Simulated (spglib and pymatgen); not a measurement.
Simulated powder pattern, Cu Kα, λ = 1.54184 Å (kinematic, ideal powder, no thermal factors, no anomalous dispersion; the 14 strongest lines at most, above 1 %, up to 2θ = 90°):

```tsv
2θ (°)	I/Imax (%)
16.70	10
28.86	100
29.96	31
33.77	41
47.78	34
49.23	29
56.78	15
57.43	27
58.71	13
59.79	9.6
71.03	8.8
77.30	12
79.91	8.8
82.11	9.1
```

Pick the candidate that matches the pattern.
(A) Mn2FeSbO6, P2₁/c (No. 14), a = 5.3179 Å, b = 5.4663 Å, c = 9.3679 Å, α = γ = 90.00°, β = 124.24°
(B) SrPr2Mn3O9, C2/c (No. 15), a = 9.6229 Å, b = 5.6018 Å, c = 13.4459 Å, α = γ = 90.00°, β = 90.36°
(C) Ba4PrMn3O12, R-3m, hexagonal axes (No. 166), a = b = 5.9156 Å, c = 29.9533 Å, α = β = 90.00°, γ = 120.00°
(D) Pr3Mn2Sb3O14, R-3m, hexagonal axes (No. 166), a = b = 7.6145 Å, c = 17.8923 Å, α = β = 90.00°, γ = 120.00°

D, Pr3Mn2Sb3O14, R-3m, hexagonal axes (No. 166), a = b = 7.6145 Å, c = 17.8923 Å, α = β = 90.00°, γ = 120.00°

Other candidates: Ba4PrMn3O12, DFT-relaxed, Materials Project mp-556632; Mn2FeSbO6, DFT-relaxed, Materials Project mp-1189105; SrPr2Mn3O9, DFT-relaxed, Materials Project mp-1218264.

Coordinates from mp-1192218 of the Materials Project (computed, not measured). Worked out with spglib and pymatgen to 0.01 Å.
